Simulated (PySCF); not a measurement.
Gas-phase reaction: 3 TaCl₅ + N + 2 NH₃ ⇌ 3 TaCl₄NH₂ + 3 Cl

Method: PySCF energies plus ideal-gas RRHO corrections (1 bar). † marks an energy on the PBE0/def2-TZVP geometry and frequencies; other levels use their own. MP2 and CCSD(T) freeze the core. Open shells (unrestricted): N (multiplicity 4), Cl (multiplicity 2); the rest are closed-shell singlets. Spin-orbit splitting is ignored; it lowers the true energy and changes the entropy of Cl. B3LYP is the form with VWN-RPA correlation. Ta: scalar-relativistic def2 core potential, no spin-orbit coupling. TaCl₄NH₂: computed as isolated molecules; such fragments, hydroxides, amides, oligomers or adducts are transient or little studied in the gas. MP2 isn't extrapolated to the basis-set limit. CCSD(T) isn't extrapolated to the basis-set limit.

```
level               ΔH°(298 K), kJ
------------------  --------------
B3LYP/def2-TZVP†               142
BLYP/def2-TZVP†                ___
CCSD(T)/def2-SVP†              133
MP2/def2-SVP†                  ___
MP2/def2-TZVPP†                196
PBE/def2-SVP                   ___
r2SCAN/def2-TZVP†              194
ωB97X-V/def2-TZVP†             ___
```

### Question
Fill in the missing entries.

### Answer

- BLYP/def2-TZVP†, ΔH°(298 K), kJ: 143
- MP2/def2-SVP†, ΔH°(298 K), kJ: 149
- PBE/def2-SVP, ΔH°(298 K), kJ: 151
- ωB97X-V/def2-TZVP†, ΔH°(298 K), kJ: 142
